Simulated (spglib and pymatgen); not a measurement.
An unreduced description of a crystal follows.

```yaml
crystal:
  lattice:
    - [2.71894, -3.85981, 9.40762]
    - [0.85134, -6.67506, 6.92278]
    - [2.88542, 5.55499, -8.46230]
  atoms:
    - { symbol: Nd, position: [0.09336, 0.70155, 0.00268] }
    - { symbol: Nd, position: [0.59336, 0.46933, 0.50268] }
    - { symbol: O, position: [0.09336, 0.08544, 0.50268] }
    - { symbol: O, position: [0.59336, 0.08544, 0.00268] }
    - { symbol: Sb, position: [0.59336, 0.90234, 0.50268] }
    - { symbol: Sb, position: [0.09336, 0.26854, 0.00268] }
    - { symbol: Zn, position: [0.59336, 0.58544, 0.00268] }
    - { symbol: Zn, position: [0.09336, 0.58544, 0.50268] }
```

Question: What is the symmetry of this crystal? Give space group, standard cell and sites.

Answer: Tetragonal, point group 4/mmm, Pearson symbol tP8; the primitive cell holds 8 atoms. Sites, in one of the equivalent choices of origin:

Space group P4/nmm, origin choice 1 (No. 129); a = 4.194 Å, b = 4.194 Å, c = 9.654 Å, α = 90.00°, β = 90.00°, γ = 90.00°

| atom | site | symmetry | x | y | z |
|---|---|---|---|---|---|
| Nd | 2c | 4mm | 0.5000 | 0.0000 | 0.1161 |
| Zn | 2b | -4m2 | 0.5000 | 0.5000 | 0.5000 |
| Sb | 2c | 4mm | 0.0000 | 0.5000 | 0.3169 |
| O | 2a | -4m2 | 0.0000 | 0.0000 | 0.0000 |

Coordinates from mp-12516 of the Materials Project (computed, not measured). Worked out with spglib and pymatgen to 0.01 Å.
